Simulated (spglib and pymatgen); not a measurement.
```yaml
crystal:
  lattice:
    - [-2.69285, 2.69285, 5.91923]
    - [2.69285, -2.69285, 5.91923]
    - [2.69285, 2.69285, -5.91923]
  atoms:
    - { symbol: Er, position: [0.50000, 0.50000, 0.00000] }
    - { symbol: Er, position: [0.25000, 0.75000, 0.50000] }
    - { symbol: Ag, position: [0.75000, 0.25000, 0.50000] }
    - { symbol: Ag, position: [0.00000, 0.00000, 0.00000] }
    - { symbol: S, position: [0.72847, 0.72847, 0.00000] }
    - { symbol: S, position: [0.47847, 0.97847, 0.50000] }
    - { symbol: S, position: [0.02153, 0.52153, 0.50000] }
    - { symbol: S, position: [0.27153, 0.27153, 0.00000] }
```

**Question.** Give it as an XYZ file.

**Answer.** 
```xyz
8
Lattice="-2.6928 2.6928 5.9192 2.6928 -2.6928 5.9192 2.6928 2.6928 -5.9192" Properties=species:S:1:pos:R:3 pbc="T T T"
Er     0.0000     0.0000     5.9192
Er     2.6928     0.0000     2.9596
Ag     0.0000     2.6928     2.9596
Ag     0.0000     0.0000     0.0000
S      0.0000     0.0000     8.6240
S      2.6928     0.0000     5.6643
S      2.6928     0.0000     0.2549
S      0.0000     0.0000     3.2145
```

The structure is the DFT-relaxed one (GGA, GGA+U or r2SCAN) of Materials Project entry mp-36029. Worked out with spglib and pymatgen to 0.01 Å.
